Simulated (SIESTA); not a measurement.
SIESTA 5.4.2, DFT, PBE, numerical atomic orbitals DZP, PseudoDojo PBE standard norm-conserving (rewritten from UPF to PSML): CdTe, atoms displaced (from the phase in space group 186, mp-12779), 4 atoms. Basis and mesh were picked for this test and aren't claimed converged.

```json
{
 "cell": "4.63, 4.63, 7.60 Å; 90, 90, 120°",
 "distance_to_the_nearest_atom": "2.80 to 2.84 Å",
 "task": "scf",
 "k mesh": "4×4×4",
 "PAO.BasisSize": "DZP",
 "PAO.EnergyShift": "0.01 Ry",
 "MeshCutoff": "300 Ry",
 "ElectronicTemperature": "300 K",
 "MaxSCFIterations": "200",
 "SCF.DM.Tolerance": "0.0001",
 "Diag.ParallelOverK": "true",
 "SolutionMethod": "diagon (default)",
 "Diag.Algorithm": "Divide-and-Conquer (default)",
 "SCF.H.Tolerance": "0.001 eV (default)",
 "k-points": "44",
 "basis_orbitals": "74",
 "electrons": "72",
 "real_space_mesh": "48×48×80"
}
```

Settings of this run: SCF.Mixer.Method = linear, SCF.Mixer.Weight = 0.25, SCF.Mixer.History = 6, SCF.Mix.First = true, SCF.Mixer.Restart = 0, SCF.Mix = Hamiltonian; 2 ranks.

```
iteration   FreeEng (eV)     dDmax  dHmax (eV)
---------  -------------  --------  ----------
1          -15235.260452  1.362863   13.108441
2          -15240.220103  0.258165    4.987886
3          -15240.837778  0.093753    2.151724
4          -15240.945466  0.038727    0.981574
5          -15240.968126  0.016944    0.517928
6          -15240.973876  0.007990    0.372417
7          -15240.975649  0.004786    0.263157
8          -15240.976299  0.002967    0.184868
9          -15240.976570  0.001891    0.129863
10         -15240.976694  0.001232    0.091478
11         -15240.976753  0.000817    0.064694
12         -15240.976782  0.000550    0.045947
13         -15240.976797  0.000374    0.032765
14         -15240.976804  0.000257    0.023451
15         -15240.976808  0.000178    0.016838
16         -15240.976810  0.000124    0.012123
17         -15240.976812  0.000087    0.008748
18         -15240.976812  0.000061    0.006325
19         -15240.976812  0.000043    0.004581
20         -15240.976813  0.000030    0.003322
21         -15240.976813  0.000021    0.002412
22         -15240.976813  0.000015    0.001752
23         -15240.976813  0.000011    0.001275
24         -15240.976813  0.000008    0.000928
```

It converged after 24 SCF iterations.

The cycle is slow. Which setting should be changed?

Several could match; the one computed here: SCF.Mixer.Method = Broyden (9 SCF iterations), all else kept. The first change moves the result by: energy equal as printed, forces (largest component) 0.090 meV/Å, pressure under 0.001 GPa. Counts are of single runs.
